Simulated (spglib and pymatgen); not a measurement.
```cif
data_Li4Nb4O16Zn4
_chemical_formula_sum 'Li4 Nb4 Zn4 O16'
_space_group_name_H-M_alt 'P4322'
_space_group_IT_number 95
_space_group_name_Hall 'P 4cw 2c'
_cell_length_a 6.17185
_cell_length_b 6.17185
_cell_length_c 8.50539
_cell_angle_alpha 90.000
_cell_angle_beta 90.000
_cell_angle_gamma 90.000
loop_
_atom_site_label
_atom_site_type_symbol
_atom_site_symmetry_multiplicity
_atom_site_Wyckoff_symbol
_atom_site_fract_x
_atom_site_fract_y
_atom_site_fract_z
_atom_site_occupancy
Li1 Li 4 a 0.00000 0.21942 0.00000 1
Nb1 Nb 4 b 0.50000 0.78683 0.50000 1
Zn1 Zn 4 c 0.25910 0.25910 0.62500 1
O1 O 8 d 0.26584 0.48263 0.01646 1
O2 O 8 d 0.01664 0.26331 0.25325 1
```

### Question
Compute the powder pattern for Cu Kα radiation (λ = 1.54184 Å).

### Answer
Simulated powder pattern, Cu Kα, λ = 1.54184 Å (kinematic, ideal powder, no thermal factors, no anomalous dispersion; the 30 strongest lines at most, above 1 %, up to 2θ = 90°):

| 2θ (°) | d (Å) | I/Imax (%) | hkl |
|---|---|---|---|
| 14.35 | 6.172 | 36 | (100) |
| 22.90 | 3.883 | 55 | (111) |
| 25.44 | 3.502 | 40 | (102) |
| 28.93 | 3.086 | 17 | (200) |
| 29.32 | 3.046 | 40 | (112) |
| 30.82 | 2.901 | 5.1 | (201) |
| 32.44 | 2.760 | 16 | (210) |
| 34.15 | 2.625 | 100 | (211) |
| 34.82 | 2.576 | 47 | (103) |
| 37.84 | 2.377 | 13 | (113) |
| 38.90 | 2.315 | 5.5 | (212) |
| 41.38 | 2.182 | 9.5 | (220) |
| 42.51 | 2.126 | 5.4 | (004) |
| 47.82 | 1.902 | 15 | (311) |
| 51.52 | 1.774 | 20 | (312) |
| 52.24 | 1.751 | 8.5 | (204) |
| 54.47 | 1.684 | 5.0 | (214) |
| 54.70 | 1.678 | 25 | (321) |
| 55.16 | 1.665 | 7.3 | (303) |
| 56.08 | 1.640 | 14 | (105) |
| 58.09 | 1.588 | 14 | (322) |
| 58.21 | 1.585 | 6.4 | (115) |
| 59.95 | 1.543 | 19 | (400) |
| 60.83 | 1.523 | 40 | (224) |
| 62.85 | 1.479 | 5.5 | (304) |
| 71.24 | 1.324 | 12 | (413) |
| 84.47 | 1.147 | 4.6 | (316) |
| 85.87 | 1.132 | 7.2 | (433)+(503) |
| 86.63 | 1.124 | 8.0 | (415) |
| 87.77 | 1.112 | 5.7 | (217) |

Coordinates from mp-18037 of the Materials Project (computed, not measured). By spglib and pymatgen, symprec 0.01 Å.
